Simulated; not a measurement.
# What Ga2Ag (built on the sites of a database entry of Al2Cu) distorts into, part 2 of 3

Which phase does Ga2Ag (built on the sites of a database entry of Al2Cu) fall into along its unstable mode, and how much energy does it gain?

DFT PBEsol, scalar-relativistic, plane waves, PAW.

So far, highest frequency on the path or at a solved wavevector (cm⁻¹): step 2 (the dispersion) 239. Also lowest frequency on the path (cm⁻¹): step 2 -47.6.

The structure was built from a prototype and need not be the compound's stable phase.

**5. Energy along the mode, all amplitudes (two of the runs are shown above)**

An imaginary frequency means negative curvature, so the energy should fall and then rise again as anharmonic terms take over.

Numbers from this step:

```yaml
depth_at_the_lowest_point_sampled: 20.62 meV/atom
largest_atomic_shift_at_that_point: 0.45 Å
```

Table of energy from the parent by largest atomic shift:

| largest atomic shift (Å) | energy from the parent (meV/atom) |
| --- | --- |
| 0.000 | 0 |
| 0.040 | -0.275 |
| 0.080 | -1.11 |
| 0.140 | -3.41 |
| 0.220 | -8.10 |
| 0.320 | -14.7 |
| 0.450 | -20.6 |
| 0.600 | -17.6 |

Displacement at unit largest shift by atom:

```csv
atom,x (Å),y (Å),z (Å),size
Ga1,0.000,0.000,0.975,0.975
Ga2,0.000,0.000,-0.975,0.975
Ga3,0.000,0.000,-0.525,0.525
Ga4,0.000,0.000,0.525,0.525
Ag5,0.880,0.474,0.000,1.000
Ag6,-0.880,-0.474,0.000,1.000
```

The lowest of the steps tried is at 0.45 Å, 20.6 meV/atom below the parent; the bottom of the well need not coincide with a step.

**6. Relaxation from the frozen mode**

Starting from the lowest point found, all atoms and the cell are let go, so that strain and other modes of the same symmetry can join in.

Input file input.yaml:

```yaml
crystal:
  lattice:
    - [-3.7472114224, -3.7472114224, 0.0]
    - [-3.7472114224, 3.7472114224, 0.0]
    - [-3.7472114224, 0.0, -4.0549705113]
  atoms:
    - { symbol: Ga, position: [0.5541255994, 0.5541255994, 0.3917488012] }
    - { symbol: Ga, position: [-0.0541255994, -0.0541255994, 0.6082511988] }
    - { symbol: Ga, position: [-0.0291514034, 0.4708485966, 0.5583028069] }
    - { symbol: Ga, position: [0.5291514034, 0.0291514034, 0.4416971931] }
    - { symbol: Ag, position: [0.418662869, 0.4756075581, 0.0] }
    - { symbol: Ag, position: [1.081337131, 1.0243924419, 0.0] }
kpoints:
  mp_grid: { grid: [10, 10, 10] }
hamiltonian:
  xc: pbesol
scf:
  occupations: { method: methfessel_paxton, width: 0.2 }
output:
  forces: true
  stress: true
  eigenvalues: true
relax:
  adjacent_minimum: "off"
  f_tol: 0.002
  max_steps: 120
  cell: { stress_tol: 0.03 }
```

The run is started by

```sh
$ dft run input.yaml --threads 8 --pin off --max-ram 14336MiB --backend cpu --events-out ev --progress --plain --runs-dir out
```

Numbers of over 12 decimals in the logs are rounded to 6 here.

Log:

```text
[...]
Crystal: 6 atoms, lattice volume = 113.876 Å³
Basis set: ecut = 420 eV, 2229 PW (Γ), exchange–correlation on 72×72×80 points (8 copies of the dense FFT grid, shifted against one another)
Bands: 54, of which v1, the nominal top of the filled ones, is band 45 counted from 1 (44 counted from 0)
Symmetry: 4 space group operations
[...]
k-points: 282 of 1000
[...]
SCF iter   1: F=—  HF=-30016.684513 eV  |F-HF|=—  |Δ(HF+E_count)|=         —  Δρ=6.34e-3  dr2=4.71e-2  ethr=1.77e-3  ⟨swp⟩=5.5  Hψ=48772  notcnv=0
[...]
SCF iter   7: F=-30016.672988 eV  HF=-30016.672988 eV  |F-HF|=2.33e-10  |Δ(HF+E_count)|=   2.01e-8  S|Δr|=    0.00e0  Δρ=2.36e-6  dr2=4.74e-9  ethr=1.07e-10  ⟨swp⟩=2.0  Hψ=54146  notcnv=0
SCF 1 converged in 7 iterations: F = -30016.672988 eV  dr2 = 4.74e-9
[...]
relax step   1: F+E_penalty+E_count = -30016.67298811 eV  Δ(F+E_penalty+E_count) = +0.000e0 eV  max|allowed force component| = 1.083e-1 eV/Å  Δτ_max = 0.0000 Å  P = -1.963 GPa  Ω = 113.876 Å³  (7 SCF iters, dr2 threshold 1.00e-7 eV, accepted)
Crystal: 6 atoms, lattice volume = 108.454 Å³
Basis set: ecut = 420 eV, 2093 PW (Γ), exchange–correlation on 72×72×80 points (8 copies of the dense FFT grid, shifted against one another)
[...]
iter 1 solved again at ethr=1.22e-4 eV; its pass at ethr=3.10e-3 eV (dr2=1.10e-1 eV) is discarded
[...]
SCF iter   7: F=-30016.734937 eV  HF=-30016.734937 eV  |F-HF|=9.02e-8  |Δ(HF+E_count)|=   3.36e-7  S|Δr|=    0.00e0  Δρ=2.02e-5  dr2=4.88e-7  ethr=6.67e-10  ⟨swp⟩=4.7  Hψ=68462  notcnv=0
SCF 2 converged in 7 iterations: F = -30016.734937 eV  dr2 = 4.88e-7
relax step   2: F+E_penalty+E_count = -30016.73493672 eV  Δ(F+E_penalty+E_count) = -6.195e-2 eV  max|allowed force component| = 1.231e-1 eV/Å  Δτ_max = 0.1023 Å  P = +0.724 GPa  Ω = 108.454 Å³  energy of the carried Pulay correction = +1.345e-3 eV  (7 SCF iters, dr2 threshold 6.00e-7 eV, accepted)
Crystal: 6 atoms, lattice volume = 105.939 Å³
Basis set: ecut = 420 eV, 2049 PW (Γ), exchange–correlation on 72×72×80 points (8 copies of the dense FFT grid, shifted against one another)
[...]
SCF iter   8: F=-30016.806915 eV  HF=-30016.806915 eV  |F-HF|=4.27e-7  |Δ(HF+E_count)|=   5.77e-7  S|Δr|=    0.00e0  Δρ=1.68e-5  dr2=2.91e-7  ethr=6.67e-10  ⟨swp⟩=7.3  Hψ=79503  notcnv=0
SCF 3 converged in 8 iterations: F = -30016.806915 eV  dr2 = 2.91e-7
relax step   3: F+E_penalty+E_count = -30016.80691462 eV  Δ(F+E_penalty+E_count) = -7.198e-2 eV  max|allowed force component| = 1.826e-1 eV/Å  Δτ_max = 0.1784 Å  P = +1.198 GPa  Ω = 105.939 Å³  energy of the carried Pulay correction = +1.991e-3 eV  (8 SCF iters, dr2 threshold 6.00e-7 eV, accepted)
[... from here on, the SCF cycles and remarks between the steps are left out ...]
relax step   4: F+E_penalty+E_count = -30016.83727585 eV  Δ(F+E_penalty+E_count) = -3.036e-2 eV  max|allowed force component| = 3.834e-1 eV/Å  Δτ_max = 0.1915 Å  P = +1.011 GPa  Ω = 104.739 Å³  energy of the carried Pulay correction = +2.305e-3 eV  (9 SCF iters, dr2 threshold 6.00e-7 eV, accepted)
relax step   5: F+E_penalty+E_count = -30016.88707602 eV  Δ(F+E_penalty+E_count) = -4.980e-2 eV  max|allowed force component| = 4.032e-2 eV/Å  Δτ_max = 0.1229 Å  P = -0.052 GPa  Ω = 105.237 Å³  energy of the carried Pulay correction = +2.174e-3 eV  (8 SCF iters, dr2 threshold 6.00e-7 eV, accepted)
relax step   6: F+E_penalty+E_count = -30016.88920523 eV  Δ(F+E_penalty+E_count) = -2.129e-3 eV  max|allowed force component| = 8.478e-3 eV/Å  Δτ_max = 0.0182 Å  P = -0.015 GPa  Ω = 105.078 Å³  energy of the carried Pulay correction = +2.216e-3 eV  (7 SCF iters, dr2 threshold 1.31e-7 eV, accepted)
relax step   7: F+E_penalty+E_count = -30016.89045860 eV  Δ(F+E_penalty+E_count) = -1.253e-3 eV  max|allowed force component| = 9.013e-2 eV/Å  Δτ_max = 0.1060 Å  P = +0.703 GPa  Ω = 103.888 Å³  energy of the carried Pulay correction = +2.530e-3 eV  (8 SCF iters, dr2 threshold 1.68e-7 eV, accepted)
relax step   8: F+E_penalty+E_count = -30016.89573820 eV  Δ(F+E_penalty+E_count) = -5.280e-3 eV  max|allowed force component| = 2.837e-2 eV/Å  Δτ_max = 0.0832 Å  P = -0.182 GPa  Ω = 105.206 Å³  energy of the carried Pulay correction = +2.182e-3 eV  (8 SCF iters, dr2 threshold 6.00e-7 eV, accepted)
relax step   9: F+E_penalty+E_count = -30016.89593680 eV  Δ(F+E_penalty+E_count) = -1.986e-4 eV  max|allowed force component| = 3.496e-2 eV/Å  Δτ_max = 0.0136 Å  P = -0.096 GPa  Ω = 105.082 Å³  energy of the carried Pulay correction = +2.215e-3 eV  (6 SCF iters, dr2 threshold 6.00e-7 eV, accepted)
relax step  10: F+E_penalty+E_count = -30016.89820493 eV  Δ(F+E_penalty+E_count) = -2.268e-3 eV  max|allowed force component| = 3.860e-3 eV/Å  Δτ_max = 0.0135 Å  P = +0.006 GPa  Ω = 104.886 Å³  energy of the carried Pulay correction = +2.266e-3 eV  (6 SCF iters, dr2 threshold 6.00e-7 eV, accepted)
relax step  11: F+E_penalty+E_count = -30016.89823507 eV  Δ(F+E_penalty+E_count) = -3.014e-5 eV  max|allowed force component| = 8.703e-4 eV/Å  Δτ_max = 0.0110 Å  P = -0.021 GPa  Ω = 104.883 Å³  energy of the carried Pulay correction = +2.267e-3 eV  (8 SCF iters, dr2 threshold 9.31e-10 eV, accepted)
relax step  12: F+E_penalty+E_count = -30016.89824878 eV  Δ(F+E_penalty+E_count) = -1.371e-5 eV  max|allowed force component| = 1.234e-4 eV/Å  Δτ_max = 0.0026 Å  P = +0.000 GPa  Ω = 104.866 Å³  energy of the carried Pulay correction = +2.272e-3 eV  (6 SCF iters, dr2 threshold 5.14e-9 eV, accepted)
Basis set: ecut = 420 eV, 2031 PW (Γ), exchange–correlation on 64×80×80 points (8 copies of the dense FFT grid, shifted against one another)
[...]
SCF iter   7: F=-30016.896147 eV  HF=-30016.896147 eV  |F-HF|=1.46e-11  |Δ(HF+E_count)|=  3.60e-10  S|Δr|=    0.00e0  Δρ=1.26e-7  dr2=2.03e-11  ethr=1.00e-12  ⟨swp⟩=4.1  Hψ=80476  notcnv=0
SCF 13 converged in 7 iterations: F = -30016.896147 eV  dr2 = 2.03e-11
relax step  13: F+E_penalty+E_count = -30016.89614718 eV  Δ(F+E_penalty+E_count) = +2.102e-3 eV  max|allowed force component| = 2.157e-4 eV/Å  Δτ_max = 0.0000 Å  P = -0.006 GPa  Ω = 104.866 Å³  stress off target by 1.57e-2 GPa  SCF on the basis re-selected at this cell (its energy is not comparable with the rows above)  (7 SCF iters)
basis re-selected at this cell: Δ(F+E_penalty+E_count) = +2.102e-3 eV, ΔP = -0.006 GPa vs the last step (what re-selecting the basis moved, of the pressure what is left beyond the Pulay correction that the steps carried, after the strain that the cell walked since its last selection, with what the two solves' SCF thresholds leave and, on support functions, any second-order correction that the steps lacked; it is no measure of the basis error at this ecutwfc). The dense FFT grid was sized anew with the basis: this SCF ran on 32×40×40 points, the steps before it on 36×36×40, so part of this shift can come from that change (see relax.cell in the input reference). [rest of the remark cut]
SCF converged after 7 iterations
[...]
Free energy (F): -30016.896147 eV
[...]
Internal energy: -30016.897362 eV  (E = F + TS)
E sigma→0 (E₀):  -30016.896451 eV
Entropy (-TS):   0.001215 eV (0.203 meV/atom)
Fermi energy:    12.795819 eV
[...]
--- Forces (eV/Å), atoms counted from 1 ---
  atom   1  Ga     0.00000000     0.00000000     0.00005160
  atom   2  Ga    -0.00000000    -0.00000000    -0.00005160
  atom   3  Ga    -0.00000000    -0.00000000    -0.00007598
  atom   4  Ga     0.00000000     0.00000000     0.00007598
  atom   5  Ag    -0.00021568    -0.00019823     0.00000000
  atom   6  Ag     0.00021568     0.00019823    -0.00000000
  max |Σ_I F_I| component: 0.00e0 eV/Å
--- Stress (GPa, compression-positive) ---
       -0.008954      -0.006922      -0.000000
       -0.006922      -0.008530       0.000000
       -0.000000       0.000000      -0.000078
  P = ⅓ Tr σ = -0.0059 GPa (-0.059 kbar)
--- Band table (eV; the first three rows and the last of 282) ---
  k-point 0: bands = [... 41 lower, 9.8576, 10.2425, 11.9155, 12.3885, 12.5995, 12.8188, 13.4161, 14.4076, ... 5 higher]
  k-point 1: bands = [... 41 lower, 9.8908, 10.8009, 11.4998, 11.6697, 12.5385, 13.4163, 14.0285, 14.4662, ... 5 higher]
  k-point 2: bands = [... 41 lower, 10.0320, 10.8651, 11.0174, 11.6487, 13.0429, 14.1947, 14.5044, 15.1494, ... 5 higher]
  k-point 281: bands = [... 41 lower, 9.2260, 9.2958, 9.5194, 14.8660, 15.3347, 15.3694, 15.6020, 15.9609, ... 5 higher]
--- Relaxed structure (12 steps of the walk, 12 accepted, 1 SCFs on fresh bases) ---
  F+E_penalty+E_count = -30016.89614718 eV   max|allowed force component| = 2.157e-4 eV/Å   (the final SCF, on the basis selected at the relaxed cell)
  cell:  # Å, volume = 104.8657 Å³
    - [-3.341464, -3.341202, 0.0]
    - [-3.817843, 3.817581, 0.0]
    - [-3.579653, 0.238190, -4.110367]
  atoms:
    - { symbol: Ga, position: [0.580701, 0.580701, 0.338598] }
    - { symbol: Ga, position: [-0.080701, -0.080701, 0.661402] }
    - { symbol: Ga, position: [-0.080697, 0.419303, 0.661394] }
    - { symbol: Ga, position: [0.580697, 0.080697, 0.338606] }
    - { symbol: Ag, position: [0.307751, 0.499997, 0.0] }
    - { symbol: Ag, position: [1.192249, 1.000003, 0.0] }
```

Run time: 2.2 min. Hardware: 8 threads of Intel Xeon Platinum 8488C (Sapphire Rapids), shared host; peak memory 1.6 GiB.

Step by step:

```csv
step,energy less that of the first step (eV),largest force component (eV/Å),pressure (GPa),volume (Å³)
1,0.0000,0.1083,-1.96,113.88
2,-0.0619,0.1231,0.72,108.45
3,-0.1339,0.1826,1.20,105.94
4,-0.1643,0.3834,1.01,104.74
5,-0.2141,0.0403,-0.05,105.24
6,-0.2162,0.0085,-0.01,105.08
7,-0.2175,0.0901,0.70,103.89
8,-0.2228,0.0284,-0.18,105.21
9,-0.2229,0.0350,-0.10,105.08
10,-0.2252,0.0039,0.01,104.89
11,-0.2252,0.0009,-0.02,104.88
12,-0.2253,0.0001,0.00,104.87
13*,-0.2232,0.0002,-0.01,104.87
```

Relaxation steps marked * repeat the geometry before them on a plane-wave basis chosen anew for their cell, so energy and pressure can jump there.

Forces are held to the 4 operations that the run works with; a distortion that breaks them can't arise in this run.

```csv
cell as run,before,after,change
a (Å),5.299,4.725,-10.8 %
b (Å),5.299,5.399,+1.9 %
c (Å),5.521,5.456,-1.2 %
α (°),61.32,60.34,-1.6 %
β (°),61.32,64.34,+4.9 %
volume (Å³/atom),18.98,17.48,-7.9 %
```

The atoms that moved most (Å, as changes of fractional coordinates times the final cell):

| atom | dx | dy | dz | length |
| --- | --- | --- | --- | --- |
| Ag6 | -0.277 | -0.464 | 0.000 | 0.540 |
| Ag5 | 0.277 | 0.464 | 0.000 | 0.540 |
| Ga4 | 0.000 | 0.000 | 0.424 | 0.424 |
| Ga3 | 0.000 | 0.000 | -0.424 | 0.424 |
| Ga2 | 0.000 | 0.000 | -0.218 | 0.218 |
| Ga1 | 0.000 | 0.000 | 0.218 | 0.218 |

This step gave:

| Property | Result |
| --- | --- |
| pressure | -0.005854 GPa |
| volume per atom | 17.48 Å³ |

The distorted start has space group C2/m; the relaxation ends in Imma.

**7. The new phase in its own primitive cell**

The relaxed structure is symmetrised, reduced to its primitive cell and relaxed tightly, as its phonons need.

input.yaml, the sections that differ from step 6:

```yaml
crystal:
  lattice:
    - [-2.6995300319, 4.1103673105, 2.3626790679]
    - [2.6995300319, -4.1103673105, 2.3626790679]
    - [2.6995300319, 4.1103673105, -2.3626790679]
  atoms:
    - { symbol: Ga, position: [0.1692989617, 0.5, 0.1692989617] }
    - { symbol: Ga, position: [0.8307010383, 0.5, 0.8307010383] }
    - { symbol: Ga, position: [0.8307010383, 0.0, 0.3307010383] }
    - { symbol: Ga, position: [0.1692989617, 0.0, 0.6692989617] }
    - { symbol: Ag, position: [0.4422490927, 0.1922490927, 0.25] }
    - { symbol: Ag, position: [0.5577509073, 0.8077509073, 0.75] }
relax:
  adjacent_minimum: "off"
  f_tol: 0.001
  max_steps: 60
  cell: { stress_tol: 0.01 }
# kpoints, hamiltonian, scf, output: as in step 6
```

Log:

```text
[...]
Crystal: 6 atoms, lattice volume = 104.866 Å³
Basis set: ecut = 420 eV, 2031 PW (Γ), exchange–correlation on 80×80×80 points (8 copies of the dense FFT grid, shifted against one another)
Bands: 54, of which v1, the nominal top of the filled ones, is band 45 counted from 1 (44 counted from 0)
Symmetry: 8 space group operations
[...]
k-points: 171 of 1000
[...]
- [-2.699531, 4.110567, 2.362298]
    - [2.699531, -4.110567, 2.362298]
    - [2.699531, 4.110567, -2.362298]
  atoms:
    - { symbol: Ga, position: [0.169289, 0.5, 0.169289] }
    - { symbol: Ga, position: [0.830711, 0.5, 0.830711] }
    - { symbol: Ga, position: [0.830711, -2.7755575615628914e-17, 0.330711] }
    - { symbol: Ga, position: [0.169289, -5.551115123125783e-17, 0.669289] }
    - { symbol: Ag, position: [0.442276, 0.192276, 0.250000] }
    - { symbol: Ag, position: [0.557724, 0.807724, 0.75] }
[key lines of the parts left out:]
SCF converged after 5 iterations
Free energy (F): -30016.896149 eV
Fermi energy:    12.797769 eV
P = ⅓ Tr σ = 0.0025 GPa (0.025 kbar)
```

It took 16 s on 8 threads; peak memory 1.2 GiB.

Little changed from the start: no atom moved by 0.005 Å and no cell edge by 0.1 %.

This step gave:

```
pressure : 0.002534 GPa
```

The largest force component left is 0.078 meV/Å and the pressure is 0.003 GPa, within the tolerances set. The cell now holds 17.48 Å³/atom.

(Continued in part 3 of 3.)

[Logs are printed without paths, hosts, clocks, repeated set-up lines and the standing remarks that a program may print on its own settings, such as how far it seeks lower states.]

[Hosts, paths, dates, database ids (printed as entryN), source tags and the programs' standing remarks are cut or masked in the printed files.]
